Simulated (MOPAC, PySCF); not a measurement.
[Zr(OH)4], neutral singlet in the gas phase. 

Cartesian coordinates (Å):
```xyz
9

Zr     0.0317     0.2178     0.0134
O     -0.7597     1.9857     0.0980
H     -1.1530     2.8650     0.1445
O      1.9642     0.3727     0.0398
H      2.9252     0.4509     0.0491
O     -0.5538    -0.8259     1.5388
H     -0.8417    -1.3480     2.2968
O     -0.5239    -0.6612    -1.6229
H     -0.8036    -1.0965    -2.4366
```
Charge 0, spin multiplicity 1.

All levels are single points at this geometry (PBE-D3(BJ)/def2-SVP); Pople sets use spherical d functions. Orbital energies aren't observables, and empty levels follow the basis.

```json
[
 {"level": "B3LYP-D3(BJ)/def2-TZVP in PySCF", "HOMO (eV)": "-8.17", "LUMO (eV)": "-0.29", "gap (eV)": "7.89", "dipole (D)": "0.00", "vertical IE, Delta-SCF (eV)": "–"},
 {"level": "TPSSh-D3(BJ)/def2-TZVP in PySCF", "HOMO (eV)": "-7.51", "LUMO (eV)": "-0.20", "gap (eV)": "7.31", "dipole (D)": "0.00", "vertical IE, Delta-SCF (eV)": "–"},
 {"level": "B3LYP/6-311+G** (LANL2DZ on Zr) in PySCF", "HOMO (eV)": "-8.30", "LUMO (eV)": "-0.35", "gap (eV)": "7.95", "dipole (D)": "0.00", "vertical IE, Delta-SCF (eV)": "–"},
 {"level": "B3LYP/6-31G* (LANL2DZ on Zr) in PySCF", "HOMO (eV)": "-7.74", "LUMO (eV)": "0.39", "gap (eV)": "8.14", "dipole (D)": "0.00", "vertical IE, Delta-SCF (eV)": "9.99"},
 {"level": "BP86/6-31G* (LANL2DZ on Zr) in PySCF", "HOMO (eV)": "-6.45", "LUMO (eV)": "-0.08", "gap (eV)": "6.37", "dipole (D)": "0.00", "vertical IE, Delta-SCF (eV)": "–"},
 {"level": "PM6 in MOPAC", "HOMO (eV)": "-11.00", "LUMO (eV)": "1.98", "gap (eV)": "12.98", "dipole (D)": "0.00", "vertical IE, Delta-SCF (eV)": "–"}
]
```
